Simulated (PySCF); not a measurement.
Gas-phase reaction: 2 SiF(OH)₃ → SiF₂(OH)₂ + Si(OH)₄

Method: PySCF energies (xtb for GFN2) plus ideal-gas RRHO corrections (1 bar). † marks an energy on the PBE0/def2-TZVP geometry and frequencies; other levels use their own. All species are closed-shell singlets. B3LYP is the form with VWN-RPA correlation. No R ln 2 is added for the mirror-image form of SiF(OH)₃, SiF₂(OH)₂. SiF(OH)₃, SiF₂(OH)₂: computed as isolated molecules; such fragments, hydroxides, amides, oligomers or adducts are transient or little studied in the gas. The harmonic model lacks anharmonicity and excited electronic states, which grow with temperature; levels with a mode under 35 cm⁻¹ are left out. Internal rotation in SiF(OH)₃, SiF₂(OH)₂, Si(OH)₄ is treated as a harmonic vibration of one conformer, which makes the entropy rough.

```csv
level,"ΔE electronic, kJ","ΔH°(298 K), kJ","ΔS°(298 K), J/K","ΔG°(800 K), kJ"
B3LYP/def2-TZVP†,1,2,0,2
GFN2-xTB,17,17,17,3
HF/def2-TZVP†,1,2,0,3
PBE0/def2-SVP†,2,3,0,4
ωB97M-V/def2-TZVP†,0,1,0,2
```
ΔH° is lowest at ωB97M-V/def2-TZVP† and highest at GFN2-xTB. No reference value is set beside these.
